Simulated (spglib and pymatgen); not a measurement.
Space group Amm2 (No. 38); a = 4.0458 Å, b = 4.0178 Å, c = 21.3459 Å, α = 90.00°, β = 90.00°, γ = 90.00°

```csv
atom,site,symmetry,x,y,z
Er,2b,mm2,0.5000,0.5000,0.2768
Er,2b,mm2,0.5000,0.5000,0.6139
Ni,2a,mm2,0.0000,0.0000,0.5560
Ge,2b,mm2,0.5000,0.5000,0.9985
Ge,2b,mm2,0.5000,0.5000,0.8811
Ge,2a,mm2,0.0000,0.0000,0.9985
Ge,2a,mm2,0.0000,0.0000,0.8802
Ge,2a,mm2,0.0000,0.0000,0.6635
Ge,2a,mm2,0.0000,0.0000,0.2384
```

All Ge atoms are moved by 0.15 Å along [001], the rest is kept.

Give the symmetry of the changed crystal and its independent sites.

Orthorhombic, point group mm2 (order 4, from 4), Pearson symbol oS18. Sites in one of the equivalent settings:

Space group Amm2 (No. 38); a = 4.0458 Å, b = 4.0178 Å, c = 21.3459 Å, α = 90.00°, β = 90.00°, γ = 90.00°

```tsv
atom	site	symmetry	x	y	z
Er	2b	mm2	0.5000	0.5000	0.2768
Er	2b	mm2	0.5000	0.5000	0.6139
Ni	2a	mm2	0.0000	0.0000	0.5560
Ge	2b	mm2	0.5000	0.5000	0.0055
Ge	2b	mm2	0.5000	0.5000	0.8881
Ge	2a	mm2	0.0000	0.0000	0.0055
Ge	2a	mm2	0.0000	0.0000	0.8872
Ge	2a	mm2	0.0000	0.0000	0.6705
Ge	2a	mm2	0.0000	0.0000	0.2454
```

The structure is the DFT-relaxed one (GGA, GGA+U or r2SCAN) of Materials Project entry mp-1206391. Worked out with spglib and pymatgen to 0.01 Å.
